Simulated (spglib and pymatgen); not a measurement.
Space group Pnma (No. 62); a = 5.654 Å, b = 7.525 Å, c = 5.233 Å, α = β = γ = 90.00°

| atom | site | symmetry | x | y | z |
|---|---|---|---|---|---|
| Ho | 4c | .m. | 0.0716 | 0.2500 | 0.4797 |
| V | 4a | -1 | 0.0000 | 0.0000 | 0.0000 |
| O | 8d | 1 | 0.3107 | 0.0584 | 0.1932 |
| O | 4c | .m. | 0.0460 | 0.7500 | 0.1180 |

Task: Compute the powder pattern for neutron radiation (λ = 1.5401 Å).

Result: Simulated powder pattern, neutron, λ = 1.5401 Å (kinematic, ideal powder, no thermal factors, coherent scattering alone; the 30 strongest lines at most, above 1 %, up to 2θ = 90°):

| 2θ (°) | I/Imax (%) | hkl |
|---|---|---|
| 23.13 | 25 | (101) |
| 26.02 | 18 | (111) |
| 37.85 | 25 | (102) |
| 38.06 | 24 | (211) |
| 39.76 | 52 | (112) |
| 39.81 | 59 | (031) |
| 39.84 | 100 | (220) |
| 42.01 | 77 | (022) |
| 43.02 | 41 | (131) |
| 43.57 | 46 | (221) |
| 47.29 | 34 | (202) |
| 48.32 | 28 | (040) |
| 48.46 | 28 | (230) |
| 48.90 | 33 | (212) |
| 53.00 | 61 | (311) |
| 60.71 | 57 | (123) |
| 64.26 | 30 | (331) |
| 68.71 | 37 | (401) |
| 72.28 | 31 | (332) |
| 73.46 | 29 | (251) |
| 73.96 | 26 | (303) |
| 74.34 | 20 | (104) |
| 74.57 | 28 | (152) |
| 75.76 | 30 | (060) |
| 76.23 | 27 | (143) |
| 81.10 | 34 | (252) |
| 84.31 | 38 | (351) |
| 87.16 | 30 | (153) |
| 87.44 | 52 | (432) |
| 89.53 | 27 | (511) |

The structure is the DFT-relaxed one (GGA, GGA+U or r2SCAN) of Materials Project entry mp-19024. Analysis: spglib and pymatgen, 0.01 Å.
